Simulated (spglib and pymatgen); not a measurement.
```
CELL_PARAMETERS angstrom
      5.07859     0.00000     0.00000
     -2.53930     4.39819     0.00000
      0.00000     0.00000    14.25663
ATOMIC_POSITIONS crystal
  Y  0.33333 0.66667 0.96918
  Y  0.66667 0.33333 0.03082
  Y  0.66667 0.33333 0.46918
  Y  0.33333 0.66667 0.53082
  Y  0.33333 0.66667 0.75000
  Y  0.66667 0.33333 0.25000
  Ni 0.16558 0.83442 0.34965
  Ni 0.83442 0.16558 0.65035
  Ni 0.33116 0.16558 0.84965
  Ni 0.66884 0.83442 0.15035
  Ni 0.16558 0.33116 0.34965
  Ni 0.83442 0.66884 0.65035
  Ni 0.83442 0.16558 0.84965
  Ni 0.16558 0.83442 0.15035
  Ni 0.66884 0.83442 0.34965
  Ni 0.33116 0.16558 0.65035
  Ni 0.83442 0.66884 0.84965
  Ni 0.16558 0.33116 0.15035
  Ni 0.00000 0.00000 0.50000
  Ni 0.00000 0.00000 0.00000
  B  0.33333 0.66667 0.25000
  B  0.66667 0.33333 0.75000
  B  0.00000 0.00000 0.25000
  B  0.00000 0.00000 0.75000
```

Question: Write the same structure as an XYZ file.

Answer: 
```xyz
24
Lattice="5.0786 0.0000 0.0000 -2.5393 4.3982 0.0000 0.0000 0.0000 14.2566" Properties=species:S:1:pos:R:3 pbc="T T T"
Y      0.0000     2.9321    13.8172
Y      2.5393     1.4661     0.4394
Y      2.5393     1.4661     6.6889
Y      0.0000     2.9321     7.5677
Y      0.0000     2.9321    10.6925
Y      2.5393     1.4661     3.5642
Ni    -1.2779     3.6699     4.9848
Ni     3.8172     0.7283     9.2718
Ni     1.2614     0.7283    12.1131
Ni     1.2779     3.6699     2.1435
Ni     0.0000     1.4565     4.9848
Ni     2.5393     2.9417     9.2718
Ni     3.8172     0.7283    12.1131
Ni    -1.2779     3.6699     2.1435
Ni     1.2779     3.6699     4.9848
Ni     1.2614     0.7283     9.2718
Ni     2.5393     2.9417    12.1131
Ni     0.0000     1.4565     2.1435
Ni     0.0000     0.0000     7.1283
Ni     0.0000     0.0000     0.0000
B      0.0000     2.9321     3.5642
B      2.5393     1.4661    10.6925
B      0.0000     0.0000     3.5642
B      0.0000     0.0000    10.6925
```

The structure is the DFT-relaxed one (GGA, GGA+U or r2SCAN) of Materials Project entry mp-1192116. Worked out with spglib and pymatgen to 0.01 Å.
